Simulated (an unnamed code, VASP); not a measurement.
## TlSbCl2 (honeycomb TlSb sheet capped with Cl on both sides) in two plane-wave programs

Aim: how closely do two programs agree when they are given the same cell, functional and k mesh? Of the first pair: The structure shown is the start of the unnamed-code relaxation below; VASP solves that cell, so the two are compared at the walk's first step.

Main program and level: unnamed code; plane waves, with VASP 6.6.1 beside it; PBE.

### 1. The structure

The cell holds 4 atoms: 1 Tl, 1 Sb and 2 Cl. Cell: a = 5.048 Å, b = 5.048 Å, c = 18.480 Å, α = 90.0°, β = 90.0°, γ = 120.0°. As first built, before any earlier steps moved the atoms or strained the cell (in the runner's words): own sheet built from covalent radii; start for a relaxation. Vacuum lies along c.

### 2. The unnamed code: relaxation, PBE

The unnamed code runs on its default PAW (the set named soft_2) files.

The two programs are compared at the cell with which this relaxation starts, whose forces are those of its first step.

The input, input.yaml:

```yaml
crystal:
  lattice:
    - [5.048393, 0.0, 0.0]
    - [-2.524197, 4.372037, 0.0]
    - [0.0, 0.0, 18.48]
  atoms:
    - { symbol: Tl, position: [0.33333333, 0.66666667, 0.51542208] }
    - { symbol: Sb, position: [0.66666667, 0.33333333, 0.48295455] }
    - { symbol: Cl, position: [0.33333333, 0.66666667, 0.64908009] }
    - { symbol: Cl, position: [0.66666667, 0.33333333, 0.35254329] }
kpoints:
  mp_grid: { grid: [4, 4, 1] }
scf:
  occupations: { method: fermi_dirac, width: 0.05 }
  max_iter: 100
hamiltonian:
  xc: pbe
relax:
  adjacent_minimum: "off"
  f_tol: 0.05
  max_steps: 40
  cell: { fix: [c, alpha, beta] }
```

Started as:

```bash
$ dft run input.yaml --threads 4 --pin off --max-ram 10240MiB --backend cpu --events-out ev --progress --plain --runs-dir out
```

Numbers of over 12 decimals in the logs are rounded to 6 here.

The program printed:

```text
Engine: dft, aarch64-unknown-linux-gnu
Pseudopotentials: kind: paw
Pseudopotential: Tl, paw, valence charge 13, recommended cutoff 420 eV (normal), Tl.paw
Pseudopotential: Sb, paw, valence charge 15, recommended cutoff 420 eV (normal), Sb.paw
Pseudopotential: Cl, paw, valence charge 7, recommended cutoff 420 eV (normal), Cl.paw
Functional definition: PBE
  parameter kappa = 0.804
  parameter beta = 0.066725
  exchange = pbe_x(kappa = kappa, mu = beta*pi^2/3)
  correlation = pbe_c(beta = beta)
Crystal: 4 atoms, lattice volume = 407.886 Å³
Basis set: ecut = 420 eV, 8011 PW (Γ), exchange–correlation on 72×72×250 points (8 copies of the dense FFT grid, shifted against one another)
Bands: 26, of which v1, the nominal top of the filled ones, is band 21 counted from 1 (20 counted from 0)
Symmetry: 6 space group operations
Space group: P3m1 (ITA 156), of the structure as read, at distance tolerance 7.4e-5 Å
k-points: 4 of 16 (time reversal used)
Non-local potential: Tl, projectors of the file, l = 0: 2, l = 1: 2, l = 2: 2, l = 3: 1
Non-local potential: Sb, projectors of the file, l = 0: 2, l = 1: 2, l = 2: 2, l = 3: 2
Non-local potential: Cl, projectors of the file, l = 0: 2, l = 1: 2, l = 2: 2
PAW form: soft (Blöchl's): semilocal exchange-correlation on the pseudo side does not see the compensation charge
PAW one-centre angular grid: Tl, 590 points (default); XC on 64 Gauss nodes
PAW one-centre angular grid: Sb, 590 points (default); XC on 64 Gauss nodes
PAW one-centre angular grid: Cl, 110 points (default); XC on 64 Gauss nodes
Initial density: superposition of atomic densities (neutral atoms: chi_scale 0, normalization atom), corrected by the library's trained network
Initial wavefunctions: pseudopotential atomic-orbital guess
Functional: x = pbe(κ = 0.804, μ = 0.219515), c = pbe(β = 0.066725)
SCF iter   1: F=—  HF=-20089.123359 eV  |F-HF|=—  |Δ(HF+E_count)|=         —  Δρ=3.00e-3  dr2=1.88e-1  ethr=1.77e-3  ⟨swp⟩=8.8  Hψ=576  notcnv=0
preconditioner: auto → LDOS  [insulator: Δε(μ)=1.065 eV  Ē_g=10.712 eV  σ=0.050 eV  W_gap=0.53  n_scr=52 (ndim 8)  ℏωp=10.4 eV  f_vac=0.631  D(μ)=1.38/eV (n_scr^D=4)  ε∞_Penn≈1.9  β→1.0]
SCF iter   2: F=—  HF=-20089.105032 eV  |F-HF|=—  |Δ(HF+E_count)|=   1.83e-2  Δρ=2.78e-3  dr2=4.79e-2  ethr=4.47e-4  ⟨swp⟩=2.8  Hψ=195  notcnv=0  defer=1
SCF iter   3: F=—  HF=-20089.091824 eV  |F-HF|=—  |Δ(HF+E_count)|=   1.32e-2  Δρ=9.49e-4  dr2=1.16e-2  ethr=1.14e-4  ⟨swp⟩=2.8  Hψ=160  notcnv=0  defer=1
SCF iter   4: F=—  HF=-20089.089606 eV  |F-HF|=—  |Δ(HF+E_count)|=   2.22e-3  Δρ=3.57e-4  dr2=2.36e-3  ethr=2.75e-5  ⟨swp⟩=2.0  Hψ=126  notcnv=0  defer=1
SCF iter   5: F=—  HF=-20089.089164 eV  |F-HF|=—  |Δ(HF+E_count)|=   4.42e-4  Δρ=8.17e-5  dr2=1.22e-4  ethr=5.61e-6  ⟨swp⟩=2.0  Hψ=115  notcnv=0  defer=1
SCF iter   6: F=—  HF=-20089.089152 eV  |F-HF|=—  |Δ(HF+E_count)|=   1.20e-5  Δρ=2.80e-5  dr2=3.84e-6  ethr=2.90e-7  ⟨swp⟩=2.5  Hψ=160  notcnv=0  defer=1
SCF iter   7: F=—  HF=-20089.089076 eV  |F-HF|=—  |Δ(HF+E_count)|=   7.59e-5  Δρ=1.27e-5  dr2=1.13e-6  ethr=9.15e-9  ⟨swp⟩=2.0  Hψ=179  notcnv=0  defer=1
SCF iter   8: F=-20089.089076 eV  HF=-20089.089076 eV  |F-HF|=4.32e-8  |Δ(HF+E_count)|=   1.97e-7  Δρ=2.85e-6  dr2=3.38e-8  ethr=2.38e-10  ⟨swp⟩=4.0  Hψ=466  notcnv=0
SCF 1 converged in 8 iterations: F = -20089.089076 eV  dr2 = 3.38e-8
  greatest PAW one-centre occupation: 0.996 electrons in one spin orbital (limit 2), on the Sb atom at site 1 (counted from 0), in its partial waves of l = 2
relax step   1: F+E_penalty+E_count = -20089.08907599 eV  Δ(F+E_penalty+E_count) = +0.000e0 eV  max|allowed force component| = 5.620e-1 eV/Å  Δτ_max = 0.0000 Å  P = -0.066 GPa  Ω = 407.886 Å³  fix = [c, alpha, beta]  reactions: c -0.446 GPa  (8 SCF iters, dr2 threshold 1.00e-7 eV, accepted)
[...]
relax step   2: F+E_penalty+E_count = -20089.06052856 eV  Δ(F+E_penalty+E_count) = +2.855e-2 eV  max|allowed force component| = 4.364e-1 eV/Å  Δτ_max = 0.1529 Å  P = -0.151 GPa  Ω = 410.855 Å³  energy of the carried Pulay correction = -1.311e-4 eV  fix = [c, alpha, beta]  (7 SCF iters, dr2 threshold 4.00e-7 eV, rejected (line search))
[...]
relax step   3: F+E_penalty+E_count = -20089.10340836 eV  Δ(F+E_penalty+E_count) = -1.433e-2 eV  max|allowed force component| = 2.205e-2 eV/Å  Δτ_max = 0.0365 Å  P = +0.033 GPa  Ω = 410.618 Å³  energy of the carried Pulay correction = -1.206e-4 eV  fix = [c, alpha, beta]  reactions: c +0.021 GPa  (10 SCF iters, accepted)
[...]
relax step   4: F+E_penalty+E_count = -20089.10350074 eV  Δ(F+E_penalty+E_count) = -9.238e-5 eV  max|allowed force component| = 2.203e-2 eV/Å  Δτ_max = 0.0000 Å  P = +0.033 GPa  Ω = 410.618 Å³  fix = [c, alpha, beta]  reactions: c +0.021 GPa  stress off target by 3.93e-2 GPa on what of the cell is left free  SCF on the basis re-selected at this cell (its energy is not comparable with the rows above)  (5 SCF iters)
basis re-selected at this cell: Δ(F+E_penalty+E_count) = -9.238e-5 eV, ΔP = +0.000 GPa vs the last step (what re-selecting the basis moved, of the pressure what is left beyond the Pulay correction that the steps carried, after the strain that the cell walked since its last selection, with what the two solves' SCF thresholds leave and, on support functions, any second-order correction that the steps lacked; it is no m [...]
SCF converged after 5 iterations
Free energy (F): -20089.103501 eV
Harris-Foulkes:  -20089.103501 eV  (|F-HF|=7.63e-9)
Internal energy: -20089.094397 eV  (E = F + TS)
E sigma→0 (E₀):  -20089.098949 eV
Entropy (-TS):   -0.009104 eV (-2.276 meV/atom)
Fermi energy:    -3.189114 eV
--- Per-component energies (eV) ---
  E_band       = -646.068815
  E_kinetic    = 861.181545
  E_local      = -14651.866739  (includes V_loc(G=0)·N_el)
  E_nonlocal   = 736.866759
  E_hartree    = 6825.440773
  E_xc         = -579.471238
  E_vxc        = -477.238716  (∫ρ·V_xc dr)
  E_paw        = -16061.249284  (= ΣΔE_a)
  E_vpaw       = -765.893165  (= ΣTr[D̂ρ^β])
  E_aug_tail   = 0.000215  (compensation charges beyond the density's cutoff)
  E_ewald      = 2780.003572
  E_smearing   = -0.009104  (= −TS)
  E_closure    = 0.000000  (closes the sum)
  Σ components = -20089.103501   (vs F -20089.103501, Δ=0.00e0)
--- Forces (eV/Å), atoms counted from 1 ---
  atom   1  Tl    -0.00000000    -0.00000000    -0.01670240
  atom   2  Sb     0.00000000     0.00000000    -0.00031392
  atom   3  Cl    -0.00000000    -0.00000000     0.02202938
  atom   4  Cl    -0.00000000    -0.00000000    -0.00501359
  max |Σ_I F_I| component: 5.22e-7 eV/Å
--- Stress (GPa, compression-positive) ---
        0.039259       0.000000      -0.000000
        0.000000       0.039259       0.000000
       -0.000000       0.000000       0.021131
  P = ⅓ Tr σ = 0.0332 GPa (0.332 kbar)
--- Relaxed structure (3 steps of the walk, 2 accepted, 1 SCFs on fresh bases) ---
  F+E_penalty+E_count = -20089.10350074 eV   max|allowed force component| = 2.203e-2 eV/Å   (the final SCF, on the basis selected at the relaxed cell)
  cell:  # Å, volume = 410.6179 Å³
    - [5.065270, 2.8964020236432257e-7, 0]
    - [-2.532635, 4.386653, 0]
    - [0, 0, 18.48]
  atoms:
    - { symbol: Tl, position: [0.333333, 0.666667, 0.516402] }
    - { symbol: Sb, position: [0.666667, 0.333333, 0.480979] }
    - { symbol: Cl, position: [0.333333, 0.666667, 0.649681] }
    - { symbol: Cl, position: [0.666667, 0.333333, 0.352938] }
```

Wall time 8.2 s (4 threads of Arm Neoverse V1, shared host); peak memory 0.65 GiB.

The column dr2 measures how far the density is from self-consistency, as an energy; F and HF (Harris–Foulkes) agree once it is small.

### 3. VASP: single point, PBE, start cell, pair 1

The same cell, functional, mesh and smearing now go to VASP, with its own data sets.

Lines of VASP's logs that name or quote its potential files are left out.

The input, INCAR:

```
SYSTEM = TlSbCl2
PREC = Accurate
ENCUT = 400
EDIFF = 1E-06
NELM = 120
ISMEAR = -1
SIGMA = 0.05
LREAL = .FALSE.
ALGO = Normal
GGA = PE
NBANDS = 22
LORBIT = 11
LWAVE = .FALSE.
LCHARG = .FALSE.
ISIF = 2
LASPH = .TRUE.
GGA_COMPAT = .FALSE.
```

The input, POSCAR:

```
TlSbCl2
1.0
    5.0483930000      0.0000000000      0.0000000000
   -2.5241970000      4.3720370000      0.0000000000
    0.0000000000      0.0000000000     18.4800000000
Tl Sb Cl
1 1 2
Direct
    0.3333333612      0.6666665904      0.5154220779
    0.6666666945      0.3333332571      0.4829545455
    0.3333333612      0.6666665904      0.6490800866
    0.6666666945      0.3333332571      0.3525432900
```

The input, KPOINTS:

```
Automatic mesh
0
Gamma
4 4 1
0 0 0
```

The projector-augmented-wave data sets are Tl_d, Sb and Cl (PBE family, release 64).

Started as:

```bash
$ mpirun -np 1 vasp_std
```

The program printed:

```text
[banner, memory and clock lines left out]
running    1 mpi-ranks, on    1 nodes
 distrk:  each k-point on    1 cores,    1 groups
 distr:  one band on    1 cores,    1 groups

 POSCAR found type information on POSCAR TlSbCl
 POSCAR found :  3 types and       4 ions
 LDA part: xc-table for (Slater+PW92), standard interpolation
 POSCAR, INCAR and KPOINTS ok, starting setup
 FFT: planning ... GRIDC
 FFT: planning ... GRID_SOFT
 FFT: planning ... GRID
 WAVECAR not read
 entering main loop
       N       E                     dE             d eps       ncg     rms          rms(c)
DAV:   1     0.200479008063E+03    0.20048E+03   -0.10455E+04   200   0.872E+02
DAV:   2     0.162372878673E+02   -0.18424E+03   -0.17843E+03   240   0.190E+02
DAV:   3    -0.116240187827E+02   -0.27861E+02   -0.27373E+02   212   0.688E+01
DAV:   4    -0.124903689470E+02   -0.86635E+00   -0.86470E+00   224   0.148E+01
DAV:   5    -0.125056768259E+02   -0.15308E-01   -0.15302E-01   212   0.210E+00    0.769E+00
DAV:   6    -0.115966608732E+02    0.90902E+00   -0.12430E+00   226   0.760E+00    0.559E+00
DAV:   7    -0.114946608749E+02    0.10200E+00   -0.57117E-01   218   0.490E+00    0.233E+00
DAV:   8    -0.114877819227E+02    0.68790E-02   -0.14858E-01   200   0.224E+00    0.595E-01
DAV:   9    -0.114857867008E+02    0.19952E-02   -0.83734E-03   218   0.617E-01    0.296E-01
DAV:  10    -0.114870481271E+02   -0.12614E-02   -0.47095E-03   220   0.456E-01    0.121E-01
DAV:  11    -0.114889632258E+02   -0.19151E-02   -0.22993E-03   200   0.252E-01    0.579E-02
DAV:  12    -0.114899608777E+02   -0.99765E-03   -0.42861E-04   206   0.110E-01    0.316E-02
DAV:  13    -0.114906102809E+02   -0.64940E-03   -0.15351E-04   238   0.618E-02    0.180E-02
DAV:  14    -0.114912319309E+02   -0.62165E-03   -0.17423E-04   194   0.545E-02    0.133E-02
DAV:  15    -0.114914319424E+02   -0.20001E-03   -0.35012E-05   218   0.219E-02    0.627E-03
DAV:  16    -0.114915448846E+02   -0.11294E-03   -0.15480E-05   150   0.126E-02    0.265E-03
DAV:  17    -0.114915911154E+02   -0.46231E-04   -0.90804E-06   162   0.952E-03    0.239E-03
DAV:  18    -0.114916028547E+02   -0.11739E-04   -0.25057E-06   174   0.498E-03    0.111E-03
DAV:  19    -0.114916073189E+02   -0.44643E-05   -0.58589E-07   150   0.302E-03    0.949E-04
DAV:  20    -0.114916082873E+02   -0.96840E-06   -0.27105E-07   154   0.187E-03
   1 F= -.11491608E+02 E0= -.11487047E+02  d E =-.912324E-02
```

OUTCAR, selected parts (step 3):

```text
ion  position               nearest neighbor table
   1  0.333  0.667  0.515-   3 2.47   2 2.98   2 2.98   2 2.98
   2  0.667  0.333  0.483-   4 2.41   1 2.98   1 2.98   1 2.98
   3  0.333  0.667  0.649-   1 2.47
   4  0.667  0.333  0.353-   2 2.41

  LATTYP: Found a hexagonal cell.
 ALAT       =     5.0483930000
 C/A-ratio  =     3.6605707995

 Subroutine GETGRP returns: Found  6 space group operations
 (whereof  6 operations were pure point group operations)

The static configuration has the point symmetry C_3v.

 Found      4 irreducible k-points:

   k-points           NKPTS =      4   k-points in BZ     NKDIM =      4   number of bands    NBANDS=     22

   dimension x,y,z NGX =    36 NGY =   36 NGZ =  126
   dimension x,y,z NGXF=    72 NGYF=   72 NGZF=  252

   ENCUT  =  400.0 eV  29.40 Ry    5.42 a.u.   8.23  8.23 30.14*2*pi/ulx,y,z

   NELECT =      32.0000    total number of electrons

 k-points in reciprocal lattice and weights: Automatic mesh
   0.00000000  0.00000000  0.00000000       0.062
   0.25000000  0.00000000  0.00000000       0.375
   0.50000000  0.00000000  0.00000000       0.188
   0.25000000  0.25000000  0.00000000       0.375

 average (electrostatic) potential at core
       1 -92.9041       2 -96.7975       3 -97.7515       4 -99.1080

 E-fermi :  -3.8807

 k-point     1 :       0.0000    0.0000    0.0000
  band No.  band energies     occupation
    ...
     13      -4.9893      2.00000
     14      -4.9893      2.00000
     15      -4.6381      2.00000
     16      -3.8817      1.00985
     17      -3.8817      1.00983
     18      -1.9113      0.00000
     19       0.0575      0.00000
     20       0.0575      0.00000
     21       1.3681      0.00000
     22       2.1003      0.00000

 k-point     2 :       0.2500    0.0000    0.0000
  band No.  band energies     occupation
    ...
     12      -6.4451      2.00000
     13      -5.3269      2.00000
     14      -5.1132      2.00000
     15      -4.9288      2.00000
     16      -4.2018      1.99676
     17      -2.7633      0.00000
     18      -1.6459      0.00000
     19       0.2461      0.00000
     20       1.2525      0.00000
     21       1.5588      0.00000
    ...

 k-point     3 :       0.5000    0.0000    0.0000
  band No.  band energies     occupation
    ...
     12      -6.5650      2.00000
     13      -5.3990      2.00000
     14      -5.2497      2.00000
     15      -5.0650      2.00000
     16      -4.3914      1.99993
     17      -2.6412      0.00000
     18      -1.3186      0.00000
     19       0.6686      0.00000
     20       2.4879      0.00000
     21       2.6690      0.00000
    ...

  Total        0.2330291      0.2330291     -1.2506501     -0.0000000      0.0000000      0.0000000
  in kB        0.9153385      0.9153386     -4.9125551     -0.0000001      0.0000000      0.0000000
  external PRESSURE =      -1.0272927 kB  Pullay stress =       0.0000000 kB

  energy-cutoff  :      400.00
  volume of cell :      407.89
      direct lattice vectors                 reciprocal lattice vectors
     5.048393000  0.000000000  0.000000000     0.198082835  0.114363190  0.000000000
    -2.524197000  4.372037000  0.000000000     0.000000000  0.228726335  0.000000000
     0.000000000  0.000000000 18.480000000     0.000000000  0.000000000  0.054112554

 POSITION                                       TOTAL-FORCE (eV/Angst)
 -----------------------------------------------------------------------------------
     -0.00000      2.91469      9.52500         0.000000     -0.000000      0.086052
      2.52420      1.45735      8.92500         0.000000      0.000000     -0.570125
     -0.00000      2.91469     11.99500        -0.000000      0.000000     -0.012505
      2.52420      1.45735      6.51500         0.000000     -0.000000      0.496578
 -----------------------------------------------------------------------------------
    total drift:                               -0.001006      0.001018     -0.000161

  FREE ENERGIE OF THE ION-ELECTRON SYSTEM (eV)
  ---------------------------------------------------
  free  energy   TOTEN  =       -11.4916082873 eV

  energy  without entropy=      -11.4824850500  energy(sigma->0) =      -11.48704667

 total charge
# of ion       s       p       d       tot
------------------------------------------
    1        1.047   0.515   9.672  11.233
    2        1.206   1.103   0.033   2.342
    3        1.607   3.462   0.000   5.069
    4        1.610   3.458   0.000   5.068
--------------------------------------------------
tot          5.469   8.538   9.705  23.712

[... 1 further part left out ...]
```

### 4. Comparison

Known differences besides the potentials themselves: the data sets hold 42 valence electrons in the unnamed code (on its default PAW (the set named soft_2) files) and 32 in VASP; the cutoff is 420 eV in the unnamed code and 400 eV in VASP. Total energies have different zeros and are not compared.

Forces (eV/Å; atoms numbered as in POSCAR):

| atom | unnamed code x, y, z | VASP x, y, z |
| --- | --- | --- |
| Tl1 | 0.000, 0.000, 0.080 | 0.000, 0.000, 0.086 |
| Sb2 | 0.000, 0.000, -0.562 | 0.000, 0.000, -0.570 |
| Cl3 | 0.000, 0.000, -0.002 | 0.000, 0.000, -0.013 |
| Cl4 | 0.000, 0.000, 0.483 | 0.000, 0.000, 0.497 |

The forces differ by 5.6 meV/Å r.m.s., which is 2.6 % of the r.m.s. force of 0.220 eV/Å (both taken over all components). Where the cell holds vacuum, a pressure given here is an average over it and none of the material.

### 5. The unnamed code: relaxation, PBE

This run makes the geometry at which the two programs are then compared.

The structure compared here is the end of the unnamed-code relaxation.

This is the run of step 2 again, met here at its other cell.

### 6. VASP: single point, PBE, cell relaxed in part, pair 2

The same cell, functional, mesh and smearing now go to VASP, with its own data sets.

INCAR, as its differences from that of step 3:

```diff
@@ -2,3 +2,3 @@
 PREC = Accurate
-ENCUT = 400
+ENCUT = 500
 EDIFF = 1E-06
```

The input, POSCAR:

```
TlSbCl2
1.0
    5.0652704864      0.0000002896      0.0000000000
   -2.5326354940      4.3866527735      0.0000000000
    0.0000000000      0.0000000000     18.4800000000
Tl Sb Cl
1 1 2
Direct
    0.3333333333      0.6666666667      0.5164015773
    0.6666666666      0.3333333334      0.4809792974
    0.3333333333      0.6666666667      0.6496811446
    0.6666666666      0.3333333334      0.3529379907
```

KPOINTS is that of step 3.

Started as:

```bash
$ mpirun -np 1 vasp_std
```

The program printed:

```text
[... set-up lines as in an earlier step ...]
 entering main loop
       N       E                     dE             d eps       ncg     rms          rms(c)
DAV:   1     0.246375372037E+03    0.24638E+03   -0.10905E+04   176   0.102E+03
DAV:   2     0.201279014943E+02   -0.22625E+03   -0.21734E+03   258   0.225E+02
DAV:   3    -0.116386848167E+02   -0.31767E+02   -0.31290E+02   214   0.792E+01
DAV:   4    -0.124629664182E+02   -0.82428E+00   -0.81756E+00   212   0.148E+01
[...]
DAV:  19    -0.115058506094E+02   -0.55704E-05   -0.52372E-07   150   0.291E-03    0.817E-04
DAV:  20    -0.115058526739E+02   -0.20644E-05   -0.38338E-07   154   0.214E-03    0.855E-04
DAV:  21    -0.115058535960E+02   -0.92215E-06   -0.16159E-07   142   0.143E-03
   1 F= -.11505854E+02 E0= -.11501306E+02  d E =-.909497E-02
```

OUTCAR, selected parts (step 6):

```text
  Total        0.0251625      0.0251625     -0.0351393      0.0000000     -0.0000000     -0.0000000
  in kB        0.0981809      0.0981809     -0.1371089      0.0000000     -0.0000000     -0.0000000
  external PRESSURE =       0.0197510 kB  Pullay stress =       0.0000000 kB

 POSITION                                       TOTAL-FORCE (eV/Angst)
 -----------------------------------------------------------------------------------
     -0.00000      2.92444      9.54310        -0.000000      0.000000     -0.009299
      2.53264      1.46222      8.88850        -0.000000      0.000000      0.000995
     -0.00000      2.92444     12.00611         0.000000     -0.000000      0.009394
      2.53264      1.46222      6.52229         0.000000     -0.000000     -0.001091
 -----------------------------------------------------------------------------------
    total drift:                                0.000001     -0.000000      0.000056

  FREE ENERGIE OF THE ION-ELECTRON SYSTEM (eV)
  ---------------------------------------------------
  free  energy   TOTEN  =       -11.5058535960 eV

  energy  without entropy=      -11.4967586250  energy(sigma->0) =      -11.50130611

[... 1 part as in an earlier step ...]

[... 2 further parts left out ...]
[key lines of the parts left out:]
E-fermi :  -3.8020
```

[end of part 1 of 2]

[Lines on the potential files, build, host, timing and source positions are cut from VASP's logs without a mark.]

[Logs are printed without paths, hosts, clocks, repeated set-up lines and the standing remarks that a program may print on its own settings, such as how far it seeks lower states.]

[Hosts, paths, dates, database ids (printed as entryN), source tags and the programs' standing remarks are cut or masked in the printed files.]

[VASP runs that did not converge can be left out without a line of their own.]
